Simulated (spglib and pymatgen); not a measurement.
# Er(CoGe)6 in P6/mmm

```cif
data_Co6ErGe6
_chemical_formula_sum 'Er1 Co6 Ge6'
_space_group_name_H-M_alt 'P6/mmm'
_space_group_IT_number 191
_space_group_name_Hall '-P 6 2'
_cell_length_a 5.06899
_cell_length_b 5.06899
_cell_length_c 7.85053
_cell_angle_alpha 90.000
_cell_angle_beta 90.000
_cell_angle_gamma 120.000
loop_
_atom_site_label
_atom_site_type_symbol
_atom_site_symmetry_multiplicity
_atom_site_Wyckoff_symbol
_atom_site_fract_x
_atom_site_fract_y
_atom_site_fract_z
_atom_site_occupancy
Er1 Er 1 a 0.00000 0.00000 0.00000 1
Co1 Co 6 i 0.50000 0.50000 0.25005 1
Ge1 Ge 2 c 0.33333 0.66667 0.00000 1
Ge2 Ge 2 d 0.33333 0.66667 0.50000 1
Ge3 Ge 2 e 0.00000 0.00000 0.34438 1
```

Q: Do the factor-group analysis of the Γ-point phonons.

A: Point group 6/mmm, 13 atoms in the primitive cell, 39 modes. Γ = 2A1g + 3B1g + B2g + 3E1g + 3E2g + 5A2u + B1u + B2u + 6E1u + E2u. Acoustic: A2u + E1u. IR active: 4A2u + 5E1u. Raman active: 2A1g + 3E1g + 3E2g. Silent: 3B1g + B2g + B1u + B2u + E2u. (Labels as in phonopy's character tables, standard setting.)

The structure is the DFT-relaxed one (GGA, GGA+U or r2SCAN) of Materials Project entry mp-1103894. (spglib and pymatgen; tolerance 0.01 Å.)
